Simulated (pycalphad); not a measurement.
Source of the numbers: pycalphad with the COST 507 light-alloy database (1999); pressure 1 atm. The database dates from 1999; later assessments differ in places, in temperatures and in the compounds included. Amounts are mole fractions of atoms.

Q: Give the equilibrium state of Al-1.76Cu-0.23Mg (at.%) at 540 K.

A: FCC_A1, fraction 0.951, with 0.13 Cu, 0.24 Mg at.%; ALCU_THETA, fraction 0.049, with 33.2 Cu, no Mg at.%.

Q: Give the equilibrium state of Al-1.76Cu-0.23Mg (at.%) at 860 K.

A: FCC_A1, fraction 0.953, with 1.3 Cu, 0.20 Mg at.%; LIQUID, fraction 0.047, with 11.5 Cu, 0.77 Mg at.%.

Database names, with the compositions (at.%) that they take in these runs: ALCU_THETA: Al 67 Cu 32. FCC_A1 is fcc. An entry "none" or "no" means that the model of the phase leaves that element out.
